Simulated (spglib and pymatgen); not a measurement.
Total pair distribution g(r) of the ideal crystal, all pairs weighted alike, broadened by a Gaussian of σ = 0.08 Å:

```csv
r (Å),g(r)
2.3,0.00
2.4,0.09
2.5,1.04
2.6,2.51
2.7,1.27
2.8,0.14
2.9,0.02
3.0,0.51
3.1,4.00
3.2,6.58
3.3,2.28
3.4,0.18
3.5,0.24
3.6,1.08
3.7,1.03
3.8,0.21
3.9,0.01
4.0,0.00
4.1,0.00
4.2,0.00
4.3,0.17
4.4,1.77
4.5,4.10
4.6,2.14
4.7,0.25
4.8,0.01
4.9,0.00
5.0,0.01
5.1,0.20
5.2,0.61
5.3,0.42
5.4,0.65
5.5,2.09
5.6,1.63
5.7,1.41
5.8,3.03
5.9,1.85
6.0,1.53
```

Q: Pick the candidate that matches the pair distribution.
(A) HoAgSn, P6₃mc (No. 186), a = b = 4.6872 Å, c = 7.3827 Å, α = β = 90.00°, γ = 120.00°
(B) Ho3(CuSn)4, C2/m (No. 12), a = 16.1210 Å, b = 4.4289 Å, c = 6.9001 Å, α = γ = 90.00°, β = 115.14°
(C) HoMgSn, I4/mmm (No. 139), a = b = 4.3674 Å, c = 15.7907 Å, α = β = γ = 90.00°
(D) HoCuSn, P6₃/mmc (No. 194), a = b = 4.5231 Å, c = 7.3008 Å, α = β = 90.00°, γ = 120.00°

A: D, HoCuSn, P6₃/mmc (No. 194), a = b = 4.5231 Å, c = 7.3008 Å, α = β = 90.00°, γ = 120.00°

Other candidates: Ho3(CuSn)4, DFT-relaxed, Materials Project mp-1103249; HoMgSn, DFT-relaxed, Materials Project mp-977388; HoAgSn, DFT-relaxed, Materials Project mp-4311.

The structure is the DFT-relaxed one (GGA, GGA+U or r2SCAN) of Materials Project entry mp-1018724. Analysis: spglib and pymatgen, 0.01 Å.
